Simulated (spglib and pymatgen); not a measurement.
**Dy(MnGe)6: one structure**

The cell below is in an arbitrary setting: basis, origin, orientation and order of atoms are not standard.

```cif
data_DyGe6Mn6
_chemical_formula_sum 'Dy1 Ge6 Mn6'
_space_group_name_H-M_alt 'P 1'
_space_group_IT_number 1
_cell_length_a 9.66119
_cell_length_b 8.16858
_cell_length_c 9.66118
_cell_angle_alpha 32.274
_cell_angle_beta 55.088
_cell_angle_gamma 32.274
loop_
_space_group_symop_operation_xyz
  'x, y, z'
loop_
_atom_site_label
_atom_site_type_symbol
_atom_site_fract_x
_atom_site_fract_y
_atom_site_fract_z
_atom_site_occupancy
Dy1 Dy 0.28372 0.96146 0.79866 1
Ge1 Ge 0.28372 0.30545 0.79866 1
Ge2 Ge 0.95038 0.96146 0.13199 1
Ge3 Ge 0.61705 0.46146 0.46532 1
Ge4 Ge 0.61705 0.96146 0.46532 1
Ge5 Ge 0.95038 0.46146 0.13199 1
Ge6 Ge 0.28372 0.61747 0.79866 1
Mn1 Mn 0.78372 0.71314 0.79866 1
Mn2 Mn 0.28372 0.71314 0.29866 1
Mn3 Mn 0.78372 0.21314 0.29866 1
Mn4 Mn 0.78372 0.70978 0.29866 1
Mn5 Mn 0.28372 0.20978 0.29866 1
Mn6 Mn 0.78372 0.20978 0.79866 1
```

Question: Determine the space group and list the independent atoms.

Answer: Hexagonal, point group 6/mmm, Pearson symbol hP13; the primitive cell holds 13 atoms. Sites, in one of the equivalent choices of origin:

Space group P6/mmm (No. 191); a = 5.159 Å, b = 5.159 Å, c = 8.169 Å, α = 90.00°, β = 90.00°, γ = 120.00°

```json
[
 {"atom": "Dy", "site": "1a", "symmetry": "6/mmm", "x": "0.0000", "y": "0.0000", "z": "0.0000"},
 {"atom": "Mn", "site": "6i", "symmetry": "2mm", "x": "0.5000", "y": "0.5000", "z": "0.2517"},
 {"atom": "Ge", "site": "2e", "symmetry": "6mm", "x": "0.0000", "y": "0.0000", "z": "0.3440"},
 {"atom": "Ge", "site": "2c", "symmetry": "-6m2", "x": "0.3333", "y": "0.6667", "z": "0.0000"},
 {"atom": "Ge", "site": "2d", "symmetry": "-6m2", "x": "0.3333", "y": "0.6667", "z": "0.5000"}
]
```

The structure is the DFT-relaxed one (GGA, GGA+U or r2SCAN) of Materials Project entry mp-20668. By spglib and pymatgen, symprec 0.01 Å.
